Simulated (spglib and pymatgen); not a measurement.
```
CELL_PARAMETERS angstrom
      4.36168     0.00000     0.00000
     -2.18084     3.77733     0.00000
      0.00000     0.00000     7.12271
ATOMIC_POSITIONS crystal
  Be 0.00000 0.00000 0.00000
  Be 0.00000 0.00000 0.50000
  Be 0.83103 0.66207 0.25000
  Be 0.16897 0.33793 0.75000
  Be 0.16897 0.83103 0.75000
  Be 0.83103 0.16897 0.25000
  Be 0.33793 0.16897 0.25000
  Be 0.66207 0.83103 0.75000
  Re 0.33333 0.66667 0.06118
  Re 0.66667 0.33333 0.93882
  Re 0.66667 0.33333 0.56118
  Re 0.33333 0.66667 0.43882
```

Problem. Give the reciprocal lattice vectors (with 2π) and the volume of the Brillouin zone.

Solution. rows in 1/Å:
```
1.4405  0.8317  0.0000
0.0000  1.6634  0.0000
0.0000  0.0000  0.8821
```

Zone volume 2.114 Å⁻³.

Problem. Reduce the Γ-centred 6×6×3 Monkhorst–Pack mesh by symmetry and time reversal: how many points are left?

Solution. 14 of 108.

Problem. Give a standard band path and its points in this reciprocal basis.

Solution. Several could match; the one computed here: the path of Hinuma et al. (seekpath, lattice type hP2): Γ–M, M–K, K–Γ, Γ–A, A–L, L–H, H–A, L–M, H–K.

```tsv
point	k1	k2	k3
Γ	0.0000	0.0000	0.0000
M	0.5000	0.0000	0.0000
K	0.3333	0.3333	0.0000
A	0.0000	0.0000	0.5000
L	0.5000	0.0000	0.5000
H	0.3333	0.3333	0.5000
```

Coordinates from mp-11275 of the Materials Project (computed, not measured). By spglib and pymatgen, symprec 0.01 Å.
